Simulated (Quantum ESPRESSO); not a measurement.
## Electric field gradients in Ba2ScTaO6

```xyz
10
Lattice="0.0000 4.1574 4.1574 4.1574 0.0000 4.1574 4.1574 4.1574 0.0000" Properties=species:S:1:pos:R:3 pbc="T T T"
Ba     2.0787     2.0787     2.0787
Ba     6.2361     6.2361     6.2361
Sc     4.1574     4.1574     4.1574
Ta     0.0000     0.0000     0.0000
O      2.0169     4.1574     4.1574
O      6.2979     4.1574     4.1574
O      4.1574     2.0169     4.1574
O      4.1574     6.2979     4.1574
O      4.1574     4.1574     2.0169
O      4.1574     4.1574     6.2979
```
The cell comes from the Materials Project (a computed structure). It is Ba2ScTaO6 in Fm-3m; whether this form has been observed was not checked. Stability against distortions was not tested. The run has no spin polarisation.

Computed: field gradients by PBE PAW (JTH datasets; density from pw.x of a modified build of Quantum ESPRESSO, gradients reconstructed from it by a script), 22.5 Ha, k-mesh 5×5×5 through Γ.

| site | site symmetry | Vzz (10²¹ V/m²) | η_Q | ∣C_Q∣ (MHz) |
|---|---|---|---|---|
| Ba (atoms 1, 2) | -43m | 0 | – | 0 (¹³⁷Ba) |
| Sc (atom 3) | m-3m | 0 | – | 0 (⁴⁵Sc) |
| Ta (atom 4) | m-3m | 0 | – | 0 (¹⁸¹Ta) |
| O (atoms 5, 6, 7, 8, 9, 10) | 4mm | 0.57 | 0.00 | 0.35 (¹⁷O) |

Quadrupole moments taken as inputs (sizes, barn, from the tables of PySCF and pymatgen): ¹³⁷Ba 0.245, ⁴⁵Sc 0.22, ¹⁸¹Ta 3.17, ¹⁷O 0.0256.

Principal values are ordered |Vxx| ≤ |Vyy| ≤ |Vzz|, η = (Vxx − Vyy)/Vzz, and C_Q = eQVzz/h is given by its size. Cores are frozen. Against all-electron runs on small test molecules, this scheme's |Vzz| missed by −2 to +6 % on O. Static lattice: thermal averaging is not included.
